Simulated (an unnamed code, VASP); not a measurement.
# PbO (Litharge): VASP beside the unnamed code, part 2 of 3

Aim: how closely do two programs agree when they are given the same cell, functional and k mesh?

VASP 6.6.1 and the unnamed code.

So far. Step 2 (VASP: band structure, PBEsol): The run ends at a pressure of 0.99 GPa, with forces up to 0.18 eV/Å.

**6. VASP: band structure, PBE**

Level of this step: PBE; plane waves and PAW (Pb_d, O) (VASP).

The same path points are solved in both programs, so levels can be compared one by one.

INCAR reads:

```
SYSTEM = PbO
PREC = Accurate
ENCUT = 520
EDIFF = 1E-06
NELM = 100
ISMEAR = 0
SIGMA = 0.02
LREAL = .FALSE.
ALGO = Normal
GGA = PE
NBANDS = 34
LORBIT = 11
LWAVE = .FALSE.
LCHARG = .FALSE.
KPAR = 4
NCORE = 2
```

POSCAR reads:

```
PbO
1.0
    3.9776877762      0.0000000000      0.0000000000
    0.0000000000      3.9776877762      0.0000000000
    0.0000000000      0.0000000000      5.0259000000
Pb O
2 2
Direct
    0.0000000000      0.5000000000      0.7655000000
    0.5000000000      0.0000000000      0.2345000000
    0.5000000000      0.5000000000      0.0000000000
    0.0000000000      0.0000000000      0.0000000000
```

KPOINTS reads:

```
Automatic mesh
0
Gamma
4 4 3
0 0 0
```

KPOINTS_OPT reads:

```
Line mode
16
Line-mode
Reciprocal
  0.00000000   0.00000000   0.00000000 GAMMA
  0.00000000   0.50000000   0.00000000 X

  0.00000000   0.50000000   0.00000000 X
  0.50000000   0.50000000   0.00000000 M

  0.50000000   0.50000000   0.00000000 M
  0.00000000   0.00000000   0.00000000 GAMMA

  0.00000000   0.00000000   0.00000000 GAMMA
  0.00000000   0.00000000   0.50000000 Z

  0.00000000   0.00000000   0.50000000 Z
  0.00000000   0.50000000   0.50000000 R

  0.00000000   0.50000000   0.50000000 R
  0.50000000   0.50000000   0.50000000 A

  0.50000000   0.50000000   0.50000000 A
  0.00000000   0.00000000   0.50000000 Z

  0.00000000   0.50000000   0.00000000 X
  0.00000000   0.50000000   0.50000000 R

  0.50000000   0.50000000   0.00000000 M
  0.50000000   0.50000000   0.50000000 A
```

The projector-augmented-wave data sets are Pb_d and O (PBE family, release 64).

Started as:

```sh
> mpirun -np 8 vasp_std
```

Numbers of over 12 decimals in the logs are rounded to 6 here.

Log:

```text
[banner, memory and clock lines left out]
running    8 mpi-ranks, on    1 nodes
[...]
LDA part: xc-table for (Slater+PW92), standard interpolation
 POSCAR, INCAR and KPOINTS ok, starting setup
[...]
entering main loop
       N       E                     dE             d eps       ncg     rms          rms(c)
DAV:   1     0.466771972641E+03    0.46677E+03   -0.19008E+04   816   0.141E+03
DAV:   2     0.324891301914E+02   -0.43428E+03   -0.40565E+03   832   0.395E+02
DAV:   3    -0.234402930922E+02   -0.55929E+02   -0.54327E+02   960   0.155E+02
DAV:   4    -0.259552117783E+02   -0.25149E+01   -0.25042E+01   968   0.341E+01
[...]
DAV:  12    -0.214089863224E+02    0.18475E-04   -0.17629E-04  1206   0.101E-01    0.186E-02
DAV:  13    -0.214089841527E+02    0.21697E-05   -0.39714E-05   912   0.348E-02    0.822E-03
DAV:  14    -0.214089831804E+02    0.97231E-06   -0.31976E-06   942   0.143E-02
   1 F= -.21408983E+02 E0= -.21408983E+02  d E =-.304831E-24
 Start KPOINTS_OPT (optional k-point list driver)
k-point batch [1-12\144]
       N       E                     dE             ncg
DAV:   1     0.299404927112E+04   -0.11647E+04      816
DAV:   2    -0.215426520677E+04   -0.51483E+04      840
DAV:   3    -0.282556909588E+04   -0.67130E+03      940
DAV:   4    -0.285920996058E+04   -0.33641E+02     1000
DAV:   5    -0.286037650699E+04   -0.11665E+01     1112
DAV:   6    -0.286042309188E+04   -0.46585E-01     1128
DAV:   7    -0.286042432784E+04   -0.12360E-02     1152
DAV:   8    -0.286042433593E+04   -0.80835E-05     1032
DAV:   9    -0.286042433607E+04   -0.14134E-06      718
[...]
k-point batch [133-144\144]
       N       E                     dE             ncg
DAV:   1     0.277036977194E+04   -0.14403E+05      816
DAV:   2    -0.221960810933E+04   -0.49900E+04      816
DAV:   3    -0.285077603378E+04   -0.63117E+03     1004
DAV:   4    -0.287874506864E+04   -0.27969E+02     1008
DAV:   5    -0.287973757198E+04   -0.99250E+00     1128
DAV:   6    -0.287977353205E+04   -0.35960E-01     1062
DAV:   7    -0.287977512449E+04   -0.15924E-02     1210
DAV:   8    -0.287977513273E+04   -0.82335E-05      986
DAV:   9    -0.287977513288E+04   -0.14990E-06      690
```

Parts of OUTCAR (step 6):

```text
  Total        2.5946667      2.5946667      2.1434003      0.0000000      0.0000000      0.0000000
  in kB       52.2777563     52.2777563     43.1855695      0.0000000      0.0000000      0.0000000
  external PRESSURE =      49.2470274 kB  Pullay stress =       0.0000000 kB

 POSITION                                       TOTAL-FORCE (eV/Angst)
 -----------------------------------------------------------------------------------
      0.00000      1.98884      3.84733         0.000000      0.000000     -0.512015
      1.98884      0.00000      1.17857        -0.000000      0.000000      0.512015
      1.98884      1.98884      0.00000         0.000000     -0.000000      0.000000
      0.00000      0.00000      0.00000         0.000000      0.000000      0.000000
 -----------------------------------------------------------------------------------
    total drift:                                0.000000      0.000000     -0.000000

  FREE ENERGIE OF THE ION-ELECTRON SYSTEM (eV)
  ---------------------------------------------------
  free  energy   TOTEN  =       -21.4089831804 eV

  energy  without entropy=      -21.4089831804  energy(sigma->0) =      -21.40898318

[... 2 parts as in an earlier step ...]

[... 1 further part left out ...]
[key lines of the parts left out:]
E-fermi :   5.2819
```

At this level the cell is under a pressure of 4.9 GPa, so at these settings it is away from equilibrium.

**7. The unnamed code: band structure, PBE**

The same cell, functional, mesh and smearing now go to the unnamed code, which takes its cutoff from its data sets.

input.yaml reads:

```yaml
crystal:
  lattice:
    - [3.9776877762, 0.0, 0.0]
    - [0.0, 3.9776877762, 0.0]
    - [0.0, 0.0, 5.0259]
  atoms:
    - { symbol: Pb, position: [0.0, 0.5, 0.7655] }
    - { symbol: Pb, position: [0.5, 0.0, 0.2345] }
    - { symbol: O, position: [0.5, 0.5, 0.0] }
    - { symbol: O, position: [0.0, 0.0, 0.0] }
hamiltonian:
  xc: pbe
  pseudopotentials: { kind: paw }
kpoints:
  mp_grid: { grid: [4, 4, 3] }
  band_path:
    path:
      - [0.0, 0.0, 0.0]
      - [0.0, 0.13333, 0.0]
      - [0.0, 0.3, 0.0]
      - [0.0, 0.46667, 0.0]
      - [0.1, 0.5, 0.0]
      - [0.26667, 0.5, 0.0]
      - [0.43333, 0.5, 0.0]
      - [0.5, 0.5, 0.0]
      - [0.43333, 0.43333, 0.0]
      - [0.26667, 0.26667, 0.0]
      - [0.1, 0.1, 0.0]
      - [0.06667, 0.06667, 0.0]
      - [0.0, 0.0, 0.03333]
      - [0.0, 0.0, 0.2]
      - [0.0, 0.0, 0.36667]
      - [0.0, 0.0, 0.5]
      - [0.0, 0.16667, 0.5]
      - [0.0, 0.3, 0.5]
      - [0.0, 0.46667, 0.5]
      - [0.1, 0.5, 0.5]
      - [0.26667, 0.5, 0.5]
      - [0.43333, 0.5, 0.5]
      - [0.43333, 0.43333, 0.5]
      - [0.26667, 0.26667, 0.5]
      - [0.1, 0.1, 0.5]
      - [0.0, 0.5, 0.03333]
      - [0.0, 0.5, 0.2]
      - [0.0, 0.5, 0.36667]
      - [0.5, 0.5, 0.0]
      - [0.5, 0.5, 0.16667]
      - [0.5, 0.5, 0.33333]
      - [0.5, 0.5, 0.5]
    npoints: 1
scf:
  occupations: { method: gaussian, width: 0.02 }
  n_extra_bands: 8
output:
  forces: true
  stress: true
  eigenvalues: true
```

Started as:

```sh
> dft run input.yaml --threads 2 --pin off --max-ram 4608MiB --backend cpu --events-out ev --progress --plain --runs-dir out
```

Log:

```text
[...]
Crystal: 4 atoms, lattice volume = 79.520 Å³
Basis set: ecut = 420 eV, 1577 PW (Γ), exchange–correlation on 54×54×72 points (8 copies of the dense FFT grid, shifted against one another)
Bands: 28, of which v1, the nominal top of the filled ones, is band 20 counted from 1 (19 counted from 0)
Symmetry: 16 space group operations
[...]
k-points: 12 of 48
[...]
k-point 0: bands = [... 16 lower, 6.8238, 6.8431, 6.8431, 8.5496, 10.9242, 13.9964, 14.2477, 14.2477, ... 4 higher]
  k-point 1: bands = [... 16 lower, 6.7946, 6.8242, 6.8242, 7.9411, 10.5297, 12.8746, 12.8746, 13.1821, ... 4 higher]
  k-point 2: bands = [... 16 lower, 6.0354, 6.4403, 6.5811, 8.3561, 12.1139, 12.1647, 14.0408, 14.5669, ... 4 higher]
  k-point 11: bands = [... 16 lower, 6.4701, 6.4701, 7.4739, 7.4739, 11.1591, 11.1591, 14.2315, 14.2315, ... 4 higher]
[key lines of the parts left out:]
SCF converged after 6 iterations
Free energy (F): -24947.045939 eV
Fermi energy:    9.182021 eV
P = ⅓ Tr σ = 4.8254 GPa (48.254 kbar)
```

Run time: 3.5 s. Hardware: 2 threads of Arm Neoverse N1, shared host; peak memory 0.3 GiB.

**8. Comparison**

Both answers:

| quantity | unnamed code | VASP | difference |
| --- | --- | --- | --- |
| pressure (GPa) | 4.83 | 4.92 | -0.10 |
| gap over the path points (eV) | 1.254 | 1.261 | -0.007 |

Forces (eV/Å; atoms numbered as in POSCAR):

| atom | unnamed code x, y, z | VASP x, y, z |
| --- | --- | --- |
| Pb1 | 0.000, 0.000, -0.467 | 0.000, 0.000, -0.512 |
| Pb2 | 0.000, 0.000, 0.467 | 0.000, 0.000, 0.512 |
| O3 | 0.000, 0.000, 0.000 | 0.000, 0.000, 0.000 |
| O4 | 0.000, 0.000, 0.000 | 0.000, 0.000, 0.000 |

Levels at points of the path, from each program's valence-band top (eV; 4 filled, then empty):

| k (reciprocal lattice) | unnamed code | VASP |
| --- | --- | --- |
| 0.000 0.000 0.000 | -1.74 -1.72 -1.72 -0.01 2.36 5.44 5.69 | -1.73 -1.71 -1.71 -0.01 2.35 5.42 5.70 |
| 0.000 0.133 0.000 | -2.14 -1.84 -1.73 -0.01 2.85 4.50 5.78 | -2.13 -1.83 -1.73 0.00 2.83 4.50 5.79 |
| 0.000 0.300 0.000 | -2.63 -2.28 -2.10 -0.42 3.40 3.70 5.50 | -2.62 -2.28 -2.09 -0.41 3.40 3.69 5.50 |
| 0.000 0.467 0.000 | -3.10 -2.92 -1.84 -1.46 3.35 3.47 6.39 | -3.10 -2.92 -1.83 -1.45 3.34 3.46 6.38 |
| 0.100 0.500 0.000 | -2.78 -2.78 -1.62 -1.62 3.29 3.29 6.07 | -2.77 -2.77 -1.61 -1.61 3.29 3.29 6.07 |
| 0.267 0.500 0.000 | -2.12 -2.12 -1.44 -1.44 2.45 2.45 5.44 | -2.12 -2.12 -1.43 -1.43 2.45 2.45 5.44 |
| 0.433 0.500 0.000 | -1.69 -1.69 -1.15 -1.15 1.39 1.39 5.33 | -1.68 -1.68 -1.15 -1.15 1.40 1.40 5.32 |
| 0.500 0.500 0.000 | -1.66 -1.66 -1.09 -1.09 1.25 1.25 5.32 | -1.65 -1.65 -1.08 -1.08 1.26 1.26 5.31 |
| 0.433 0.433 0.000 | -1.89 -1.52 -1.33 -1.10 1.48 1.55 5.25 | -1.88 -1.52 -1.33 -1.10 1.48 1.56 5.25 |
| 0.267 0.267 0.000 | -2.84 -2.81 -1.29 -0.57 2.97 3.32 4.82 | -2.83 -2.80 -1.28 -0.57 2.97 3.32 4.82 |

The forces differ by 19 meV/Å r.m.s., which is 8.9 % of the r.m.s. force of 0.21 eV/Å (both taken over all components). Among the levels compared (up to four filled and three empty ones at each point), filled levels agree within 10 meV and empty ones within 24 meV. The unnamed code's pressure holds a Pulay correction of 0.31 GPa; VASP's holds none.

**9. What moves the difference**

The difference is large enough to ask for its cause, so further runs change the set-up of one program at a time, as the table lists.

| run | r.m.s. force difference (% of the r.m.s. force) |
| --- | --- |
| as above | 8.9 |
| unnamed code's larger PAW set (cutoff 900 eV) | 6.9 |
| norm-conserving potentials (cutoff 1240 eV) | 8.2 |

Wall times of the further runs, in the table's order: the unnamed code 11 s and the unnamed code 20 s, on 2 threads of Arm Neoverse N1, shared host.

**10. The unnamed code: band structure, PBE, spin-orbit coupling**

Levels along a path test the potential and the projectors away from the mesh points.

input.yaml, as its differences from that of step 7:

```diff
@@ -12,5 +12,8 @@
   xc: pbe
-  pseudopotentials: { kind: paw }
+  pseudopotentials: { kind: paw_fr }
+magnetization:
+  noncollinear: true
+  spin_orbit: true
 kpoints:
-  mp_grid: { grid: [4, 4, 3] }
+  mp_grid: { grid: [5, 5, 4] }
   band_path:
@@ -52,3 +55,3 @@
   occupations: { method: gaussian, width: 0.02 }
-  n_extra_bands: 8
+  n_extra_bands: 16
 output:
@@ -57 +60,5 @@
   eigenvalues: true
+  write_density: true
+  write_potential: true
+  elf: true
+  volumetric_format: npy
```

Log:

```text
[...]
non-collinear run that drives no moment, with spin-orbit: no starting moment large enough to seed its density (crystal.atoms[].spin), no starting occupations that ask for one, no magnetisation constraint and no magnetic field, so the semilocal B_xc is pinned to zero
Crystal: 4 atoms, lattice volume = 79.520 Å³
[...]
k-point 1: bands = [... 36 lower, 6.7999, 6.7999, 8.1262, 8.1262, 10.3665, 10.3665, 12.4285, 12.4285, ... 12 higher]
  k-point 2: bands = [... 36 lower, 6.7899, 6.7899, 7.5200, 7.5200, 10.2640, 10.2640, 12.1423, 12.1423, ... 12 higher]
  k-point 17: bands = [... 36 lower, 6.9615, 6.9615, 7.3146, 7.3146, 11.7014, 11.7014, 12.0745, 12.0745, ... 12 higher]
[key lines of the parts left out:]
SCF converged after 8 iterations
Magnetization: |M| = 0.0000 μB,  M = (+0.0000, +0.0000, +0.0000) μB
Free energy (F): -25024.000718 eV
Fermi energy:    9.324062 eV
P = ⅓ Tr σ = 4.5777 GPa (45.777 kbar)
```

Run time: 41 s. Hardware: 2 threads; peak memory 0.54 GiB.

**11. VASP: band structure, PBE, spin-orbit coupling**

The same cell, functional, mesh and smearing now go to VASP, with its own data sets and cutoff.

INCAR reads:

```
SYSTEM = PbO
PREC = Accurate
ENCUT = 520
EDIFF = 1E-06
NELM = 100
ISMEAR = 0
SIGMA = 0.02
LREAL = .FALSE.
ALGO = Normal
GGA = PE
LNONCOLLINEAR = .TRUE.
MAGMOM = 0 0 0 0 0 0 0 0 0 0 0 0
NBANDS = 52
GGA_COMPAT = .FALSE.
LASPH = .TRUE.
LSORBIT = .TRUE.
LORBIT = 11
LWAVE = .FALSE.
LCHARG = .FALSE.
KPAR = 8
```

POSCAR is that of step 6.

KPOINTS reads:

```
Automatic mesh
0
Gamma
5 5 4
0 0 0
```

KPOINTS_OPT is that of step 6.

Started as:

```sh
> mpirun -np 8 vasp_ncl
```

Log:

```text
[banner, memory and clock lines left out]
running    8 mpi-ranks, on    1 nodes
[...]
|                                                                             |
|           W    W    AA    RRRRR   N    N  II  N    N   GGGG   !!!           |
|           W    W   A  A   R    R  NN   N  II  NN   N  G    G  !!!           |
|           W    W  A    A  R    R  N N  N  II  N N  N  G       !!!           |
|           W WW W  AAAAAA  RRRRR   N  N N  II  N  N N  G  GGG   !            |
|           WW  WW  A    A  R   R   N   NN  II  N   NN  G    G                |
|           W    W  A    A  R    R  N    N  II  N    N   GGGG   !!!           |
|                                                                             |
|     For optimal performance we recommend to set                             |
|       NCORE = 2 up to number-of-cores-per-socket                            |
|     NCORE specifies how many cores store one orbital (NPAR=cpu/NCORE).      |
|     This setting can greatly improve the performance of VASP for DFT.       |
[...]
DAV:  15    -0.221664542962E+02    0.27030E-05   -0.48852E-06  1940   0.227E-02    0.291E-03
DAV:  16    -0.221664540685E+02    0.22769E-06   -0.15122E-06  1828   0.911E-03
   1 F= -.22166454E+02 E0= -.22166454E+02  d E =-.157950E-12  mag=     0.0000    -0.0000    -0.0000
 Start KPOINTS_OPT (optional k-point list driver)
k-point batch [1-18\144]
       N       E                     dE             ncg
DAV:   1     0.568025269598E+04   -0.23397E+04     1872
DAV:   2    -0.266854541117E+04   -0.83488E+04     1904
DAV:   3    -0.419137852670E+04   -0.15228E+04     2252
DAV:   4    -0.432252928669E+04   -0.13115E+03     2528
[...]
DAV:   8    -0.432602360627E+04   -0.22279E-03     2636
DAV:   9    -0.432602360998E+04   -0.37102E-05     1988
DAV:  10    -0.432602361024E+04   -0.26396E-06     1472
[...]
k-point batch [127-144\144]
       N       E                     dE             ncg
DAV:   1     0.548379821720E+04   -0.19373E+05     1872
DAV:   2    -0.279541761212E+04   -0.82792E+04     1960
DAV:   3    -0.420745932326E+04   -0.14120E+04     2300
DAV:   4    -0.432633636843E+04   -0.11888E+03     2480
[...]
DAV:   8    -0.432966523382E+04   -0.25717E-03     2624
DAV:   9    -0.432966523762E+04   -0.38069E-05     2000
DAV:  10    -0.432966523785E+04   -0.22616E-06     1308
```

(Continued in part 3 of 3.)

[Lines on the potential files, build, host, timing and source positions are cut from VASP's logs without a mark.]

[Logs are printed without paths, hosts, clocks, repeated set-up lines and the standing remarks that a program may print on its own settings, such as how far it seeks lower states.]

[Hosts, paths, dates, database ids (printed as entryN), source tags and the programs' standing remarks are cut or masked in the printed files.]
